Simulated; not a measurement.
Potential energy curve for B2, triplet.

Methods: ROHF/cc-pVTZ; ROMP2 = MP2 on ROHF/cc-pVTZ, frozen core; ROCCSD = CCSD on ROHF/cc-pVTZ, frozen core; ROCCSD(T) = CCSD(T) on ROHF/cc-pVTZ, frozen core; CASSCF(6,8)/cc-pVTZ; MRCISD+Q = FIC MRCISD+Q on CASSCF(6,8)/cc-pVTZ, frozen core run with an electronic-structure code; NEVPT2 = SC NEVPT2 on CASSCF(6,8)/cc-pVTZ, frozen core run with an electronic-structure code; NEVPT4(SD) = FIC NEVPT4(SD) on CASSCF(6,8)/cc-pVTZ, frozen core; UKS-CAM-B3LYP = unrestricted CAM-B3LYP/cc-pVTZ; UKS-PBE = unrestricted PBE/cc-pVTZ; FCI = full CI/cc-pVTZ, frozen core.

All curves are set to zero at 1.60 Å and compared with full CI in the same basis at 1.60, 1.65, 1.70, 1.74, 1.82 Å.

Q: Order the methods by the spread of their error (largest minus smallest) over these points.

A: MRCISD+Q has the smallest spread and ROMP2 the largest. In order (kJ/mol): MRCISD+Q 0.03, NEVPT4(SD) 0.14, NEVPT2 1.97, CASSCF(6,8) 4.16, UKS-PBE 5.07, UKS-CAM-B3LYP 13.71, ROHF 43.33, ROCCSD 52.16, ROCCSD(T) 52.56, ROMP2 52.83.

Errors against full CI at some of the points (kJ/mol):

| method | 1.82 Å |
|---|---|
| MRCISD+Q | 0.0 |
| NEVPT4(SD) | -0.1 |
| NEVPT2 | -2.0 |
| CASSCF(6,8) | -4.2 |
| UKS-PBE | 5.1 |
| UKS-CAM-B3LYP | -0.1 |
| ROHF | -43.3 |
| ROCCSD | -52.2 |
| ROCCSD(T) | -52.6 |
| ROMP2 | -52.8 |

The scan ran from 1.21 to 5.68 Å; beyond the distances shown full CI changes its symmetry label. The T1 diagnostic of CCSD on the restricted reference of ROMP2, ROCCSD, ROCCSD(T) exceeds 0.045 at 1.47 to 1.82 Å. At the minimum ROCCSD, ROCCSD(T) lies far from FCI: another state is possible. The unrestricted solution behind UKS-CAM-B3LYP changes between 1.70 and 1.74 Å, which can leave a kink. The unrestricted determinant behind UKS-CAM-B3LYP is spin-contaminated at 1.21 to 1.74 Å (<S²> up to 2.9, against 2.00 for a pure triplet). The unrestricted determinant behind UKS-PBE is spin-contaminated at 1.21 to 1.82 Å (<S²> up to 2.8, against 2.00 for a pure triplet). Also computed but left out beside FCI, since their determinant holds another spin at the minimum (<S²> over 0.7 above the pure value): UHF, UMP2, UCCSD, UCCSD(T), UMP2/6-31G*.
